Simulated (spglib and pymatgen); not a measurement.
LiCaGaF$_{6}$: trigonal, a = 5.1702 Å, b = 5.1702 Å, c = 9.8781 Å, α = 90.00°, β = 90.00°, γ = 120.00°.

**Question.** Compute d for (-2 -1 3) and (0 -1 3) and their interplanar angle.

**Answer.** d(-2 -1 3) = 1.505 Å, d(0 -1 3) = 2.653 Å, angle between normals 40.0°; both lie in the zone [031].

**Question.** Compute d for (332) and (-2 2 3) and their interplanar angle.

**Answer.** d(332) = 0.849 Å, d(-2 2 3) = 1.851 Å, angle between normals 84.5°; both lie in the zone [5 -13 12].

**Question.** Give the spacings of the planes (3 0 -1) and (2 1 -2) and the angle between them.

**Answer.** d(3 0 -1) = 1.476 Å, d(2 1 -2) = 1.601 Å, angle between normals 21.2°; both lie in the zone [143].

Structure: Materials Project mp-12829, relaxed with DFT. By spglib and pymatgen, symprec 0.01 Å.
